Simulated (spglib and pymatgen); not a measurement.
**Dy₂Ga₅Cu₁₂ in R-3m**

```cif
data_Cu36Dy6Ga15
_chemical_formula_sum 'Dy6 Ga15 Cu36'
_space_group_name_H-M_alt 'R-3m :H'
_space_group_IT_number 166
_space_group_name_Hall '-R 3 2"'
_cell_length_a 8.71328
_cell_length_b 8.71328
_cell_length_c 12.60391
_cell_angle_alpha 90.000
_cell_angle_beta 90.000
_cell_angle_gamma 120.000
loop_
_atom_site_label
_atom_site_type_symbol
_atom_site_symmetry_multiplicity
_atom_site_Wyckoff_symbol
_atom_site_fract_x
_atom_site_fract_y
_atom_site_fract_z
_atom_site_occupancy
Dy1 Dy 6 c 0.00000 0.00000 0.34700 1
Ga1 Ga 9 d 0.50000 0.50000 0.50000 1
Ga2 Ga 6 c 0.00000 0.00000 0.09994 1
Cu1 Cu 18 f 0.00000 0.31185 0.00000 1
Cu2 Cu 18 h 0.00802 0.50401 0.15636 1
```

Task: Do the factor-group analysis of the Γ-point phonons.

Result: Point group -3m, 19 atoms in the primitive cell, 57 modes. Γ = 5A1g + 3A2g + 8Eg + 3A1u + 8A2u + 11Eu. Acoustic: A2u + Eu. IR active: 7A2u + 10Eu. Raman active: 5A1g + 8Eg. Silent: 3A2g + 3A1u. (Labels as in phonopy's character tables, standard setting.)

Coordinates from mp-1189362 of the Materials Project (computed, not measured). Analysis: spglib and pymatgen, 0.01 Å.
